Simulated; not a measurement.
Migration of interstitial H, charge +1, in different hosts. Level of theory: PBE, PAW (plane waves to 420 eV).

Barriers are those of the lowest checked hop between equivalent sites, from the lowest site run (climbing-image NEB, static, fixed cells, no finite-size terms; on the finer meshes named, energies are single points at the band's geometries). One hop need not carry long-range diffusion, and untried routes could be lower. Saddle orders were checked for a part of the study's bands only and are not shown. Charge states are imposed.

```tsv
Host	Route	Hop (Å)	Neighbours at the saddle	Barrier (eV)	Cell
wurtzite Al0.75Sc0.25N, ordered (ordered model)	H moves farthest	1.01	2 N at 1.39; Sc at 1.87 Å	0.52	96 sites, 2×2×2 shifted
zinc-blende AlAs	H moves farthest	1.97	Al at 2.16; As at 1.56 Å	0.30	64 sites, 2×2×2 shifted
zinc-blende AlP	H moves farthest	1.68	2 Al at 2.13; P at 1.45 Å	0.21	64 sites, 3×3×3 shifted
zinc-blende AlN	H moves farthest	1.20	Al at 1.73; 2 N at 1.41 Å	[?]	64 sites, 2×2×2 shifted
```

What belongs in the gaps?


- zinc-blende AlN, Barrier (eV): 0.69
